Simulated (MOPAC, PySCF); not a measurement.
Isomers of C2H5B. Gas-phase values, no solvent. One relaxed conformer stands for each flexible species; it need not be the lowest. Strings in code marks are SMILES.

Quantity: electronic energy of isomers of C2H5B relative to `BC=C`, in kJ/mol. Semi-empirical values (MOPAC) are differences of heats of formation.

Level 1: PBE0-D4/def2-TZVP (PySCF)
Level 2: B3LYP/6-311+G** // PBE0-D4/def2-TZVP (PySCF)
Level 3: PBE/6-31G* // PBE0-D4/def2-TZVP (PySCF)
Level 4: PM6 // PBE0-D4/def2-TZVP (MOPAC)

```json
[
 {"species": "`[H]/B=C/C`", "level 1": "67.5", "level 2": "73.0", "level 3": "72.7", "level 4": "71.5"},
 {"species": "`C=BC`", "level 1": "-4.23", "level 2": "1.15", "level 3": "10.81", "level 4": "21.53"},
 {"species": "`B1CC1`", "level 1": "…", "level 2": "…", "level 3": "41.27", "level 4": "…"}
]
```

Q: Fill in the missing entries.

A: 
- `B1CC1`, level 1: 31.10
- `B1CC1`, level 2: 55.3
- `B1CC1`, level 4: 12.11
